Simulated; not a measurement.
Dissociation curve of BH, singlet.

- RCCSD = CCSD on RHF/cc-pVQZ, frozen core
- UMP2 = MP2 on UHF/cc-pVQZ, frozen core
- CASSCF(4,5)/cc-pVQZ

Total energies in hartree (comparable only within one method and basis):

```csv
R / Å,RCCSD,UMP2,"CASSCF(4,5)"
0.98,-25.19720,-25.16923,-25.14826
1.05,-25.21664,-25.18815,-25.16869
1.12,-25.22746,-25.19839,-25.18045
1.16,-25.23078,-25.20135,-25.18427
1.21,-25.23267,-25.20279,-25.18678
1.24,-25.23283,-25.20267,-25.18729
1.29,-25.23179,-25.20115,-25.18683
1.32,-25.23052,-25.19959,-25.18589
1.36,-25.22823,-25.19690,-25.18404
1.46,-25.22030,-25.18796,-25.17715
1.54,-25.21253,-25.17936,-25.17018
1.65,-25.20085,-25.16652,-25.15958
1.89,-25.17501,-25.13409,-25.13602
2.06,-25.15818,-25.11262,-25.12081
2.24,-25.14247,-25.10081,-25.10681
2.49,-25.12456,-25.09045,-25.09133
2.73,—,-25.08549,-25.08068
3.01,—,-25.08263,-25.07270
3.31,—,-25.08120,-25.06798
3.79,—,-25.08034,—
4.37,—,-25.08005,—
5.03,—,-25.07997,—
```

Dashes: no converged value, or the column stops at the first point that the program doubted or that broke a chosen test of continuity, which isn't proof of a fault.

The T1 diagnostic of CCSD on the restricted reference of RCCSD exceeds 0.045 at 2.49 to 5.03 Å. The unrestricted determinant behind UMP2 is spin-contaminated at 0.98 to 5.03 Å (<S²> up to 1.0, against 0.00 for a pure singlet).
